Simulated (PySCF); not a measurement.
Gas-phase reaction: 2 HPO3 = 2 PH + 3 O2

Computed with PySCF and rigid-rotor harmonic-oscillator thermochemistry at 1 bar. † marks an energy on the PBE0/def2-TZVP geometry and frequencies; other levels use their own. MP2 freezes the core. 6-31G* has spherical d functions here. Open shells (unrestricted): PH (multiplicity 3), O2 (multiplicity 3); the rest are closed-shell singlets. HPO3: computed as isolated molecules; such fragments, hydroxides, amides, oligomers or adducts are transient or little studied in the gas. MP2 isn't extrapolated to the basis-set limit; its ΔH°(298 K) is 1560.6 kJ in def2-SVP and 1929.7 kJ in def2-TZVPP. The harmonic model lacks anharmonicity and excited electronic states, which grow with temperature; levels with a mode under 35 cm⁻¹ are left out. Internal rotation in HPO3 is treated as a harmonic vibration of one conformer, which makes the entropy rough.

ΔH° and ΔS° at 298 K: HF/6-31G* 1169 kJ, 452 J/K; MP2/def2-SVP† 1561 kJ, 448 J/K; MP2/def2-TZVPP† 1930 kJ, 448 J/K; r2SCAN/def2-TZVP† 1748 kJ, 448 J/K; LDA/def2-TZVP† 1991 kJ, 448 J/K.

Q: With the heat capacities included, give log10 K (1 bar) at 500, 600, 1400, 1600, 2000 K from HF/6-31G*, MP2/def2-SVP†, MP2/def2-TZVPP†, r2SCAN/def2-TZVP†, LDA/def2-TZVP†.

A: 
```csv
T (K),HF/6-31G*,MP2/def2-SVP†,MP2/def2-TZVPP†,r2SCAN/def2-TZVP†,LDA/def2-TZVP†
500,-98.3,-139.5,-178.1,-159.0,-184.5
600,-78.0,-112.3,-144.4,-128.6,-149.8
1400,-19.9,-34.8,-48.6,-41.8,-50.9
1600,-14.5,-27.6,-39.7,-33.7,-41.7
2000,-7.0,-17.5,-27.2,-22.4,-28.8
```
